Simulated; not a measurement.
Breaking a bond: NaH, singlet.

Level of theory: the program with full CI/cc-pVTZ, frozen core.

Problem. Relative to R = 1.92 Å, what are the energies at R = 1.76, 2.36, 3.78, 5.64 Å?

Solution. 0.073 eV at 1.76 Å, 0.281 eV at 2.36 Å, 1.608 eV at 3.78 Å, 1.892 eV at 5.64 Å.
